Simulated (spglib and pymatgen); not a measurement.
```cif
data_Pm2Rh6
_chemical_formula_sum 'Pm2 Rh6'
_space_group_name_H-M_alt 'P63/mmc'
_space_group_IT_number 194
_space_group_name_Hall '-P 6c 2c'
_cell_length_a 5.88319
_cell_length_b 5.88319
_cell_length_c 4.59006
_cell_angle_alpha 90.000
_cell_angle_beta 90.000
_cell_angle_gamma 120.000
loop_
_atom_site_label
_atom_site_type_symbol
_atom_site_symmetry_multiplicity
_atom_site_Wyckoff_symbol
_atom_site_fract_x
_atom_site_fract_y
_atom_site_fract_z
_atom_site_occupancy
Pm1 Pm 2 d 0.66667 0.33333 0.25000 1
Rh1 Rh 6 h 0.15332 0.30663 0.25000 1
```

**Question.** What layers does a cut along (110) meet, and what is the surface unit cell?

**Answer.** Surface mesh 4.590 Å × 10.190 Å, angle 90.0°, area 46.77 Å². The stacking repeats (up to a lateral shift) every 2.942 Å. Layers (atoms within 0.1 Å grouped), per mesh:

| layer | height (Å) | atoms | gap to next (Å) |
|---|---|---|---|
| 1 | 0.00 | Pm2 Rh2 | 1.35 |
| 2 | 1.35 | Rh2 | 0.24 |
| 3 | 1.59 | Rh2 | 1.35 |

The structure is the DFT-relaxed one (GGA, GGA+U or r2SCAN) of Materials Project entry mp-1186636. Worked out with spglib and pymatgen to 0.01 Å.
